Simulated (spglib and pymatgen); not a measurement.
```
CELL_PARAMETERS angstrom
     -2.18276     2.18276     3.62693
      2.18276    -2.18276     3.62693
      2.18276     2.18276    -3.62693
ATOMIC_POSITIONS crystal
  Cs 0.00000 0.00000 0.00000
  O  0.59234 0.59234 0.00000
  O  0.40766 0.40766 0.00000
```

Compute the reciprocal basis b1, b2, b3 (a_i·b_j = 2π δ_ij).

rows in 1/Å:
```
0.0000  1.4393  0.8662
1.4393  0.0000  0.8662
1.4393  1.4393  0.0000
```

Zone volume 3.589 Å⁻³.

How many irreducible k-points remain of a Γ-centred 14×14×14 mesh, with time reversal?

244 of 2744.

Which high-symmetry points and path would a band plot use?

One answer among several that fit: the path of Hinuma et al. (seekpath, lattice type tI2): Γ–X, X–P, P–N, N–Γ, Γ–M, M–S, S_0–Γ, X–R, G–M.

```tsv
point	k1	k2	k3
Γ	0.0000	0.0000	0.0000
X	0.0000	0.0000	0.5000
P	0.2500	0.2500	0.2500
N	0.0000	0.5000	0.0000
M	0.5000	0.5000	-0.5000
S	0.3405	0.6595	-0.3405
S_0	-0.3405	0.3405	0.3405
R	-0.1811	0.1811	0.5000
G	0.5000	0.5000	-0.1811
```

Structure: Materials Project mp-1441, relaxed with DFT. By spglib and pymatgen, symprec 0.01 Å.
